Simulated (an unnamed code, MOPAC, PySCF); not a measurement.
Torsion C1–C2–Ge3–O4 in C2H6GeO (SMILES C=[CH][GeH2][OH]); at each angle all else is relaxed with GFN2-xTB, and the levels are single points there.
Geometry at 120° (charge 0, multiplicity 1):
```xyz
10

C      1.723    -0.384    -0.007
C      0.728     0.361    -0.456
Ge    -1.039     0.461     0.382
O     -1.369     2.106     0.866
H      1.603    -1.018     0.858
H      2.693    -0.409    -0.481
H      0.882     0.983    -1.331
H     -1.117    -0.431     1.602
H     -2.192     0.217    -0.544
H     -0.723     2.541     1.418
```

On the grid 0° to 330°, 60° is the highest and 120° the lowest point at MP2/CBS(cc-pVTZ, cc-pVQZ) + ΔCCSD(T)/cc-pVDZ.

Rows in 6-31G* carry no dispersion term and start afresh at each structure (6-31G* with six Cartesian d functions); the Pople sets are all-electron and without relativity. The state reached by AM1 isn't checked.

Codes used: unnamed code (Gaussian basis) for Hartree–Fock, density functionals and correlated methods; MOPAC for AM1 (differences of heats of formation); PySCF for 6-31G* rows, the dispersion terms. Each number belongs to the level named beside it.

### Question
One of these levels gives 8.3 kJ/mol for the energy at 60° less that at 120°. Name it.
A) BP86/6-31G*
B) PBE-D4/def2-TZVPP
C) AM1

### Answer
A, BP86/6-31G*. The others give 1.4 (AM1), 7.0 (PBE-D4/def2-TZVPP)

The unnamed code is a quantum-chemistry and plane-wave program.
